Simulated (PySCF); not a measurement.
Gas-phase reaction: 3 H2SiO ⇌ Si3O3 + 6 H

Computed with PySCF (xtb for GFN2) and rigid-rotor harmonic-oscillator thermochemistry at 1 bar. † marks an energy on the PBE0/def2-TZVP geometry and frequencies; other levels use their own. CCSD(T) freezes the core. 6-31G* has spherical d functions here. Open shells (unrestricted): H (multiplicity 2); the rest are closed-shell singlets. GFN2 has no spin-polarisation term. B3LYP is the form with VWN-RPA correlation. H2SiO, Si3O3: computed as isolated molecules; such fragments, hydroxides, amides, oligomers or adducts are transient or little studied in the gas. CCSD(T) isn't extrapolated to the basis-set limit; its ΔH°(298 K) is 794.4 kJ in def2-SVP and 838.0 kJ in def2-TZVPP. The harmonic model lacks anharmonicity and excited electronic states, which grow with temperature; levels with a mode under 35 cm⁻¹ are left out. Soft modes under 120 cm⁻¹ make the harmonic entropy rough for Si3O3. Warning, large T1 diagnostic: H2SiO (CCSD(T)/def2-SVP†).

ΔH° and ΔS° at 298 K: B3LYP/6-31G* 863 kJ, 313 J/K; CCSD(T)/def2-SVP† 794 kJ, 313 J/K; GFN2-xTB 1680 kJ, 312 J/K.

Problem. With the heat capacities included, give log10 K (1 bar) at 500, 1000, 1200, 1800, 2500 K from B3LYP/6-31G*, CCSD(T)/def2-SVP†, GFN2-xTB.

Solution. 
```tsv
T (K)	B3LYP/6-31G*	CCSD(T)/def2-SVP†	GFN2-xTB
500	-73.3	-66.1	-158.7
1000	-26.6	-23.0	-69.4
1200	-18.7	-15.7	-54.3
1800	-5.2	-3.3	-29.1
2500	2.4	3.8	-14.8
```
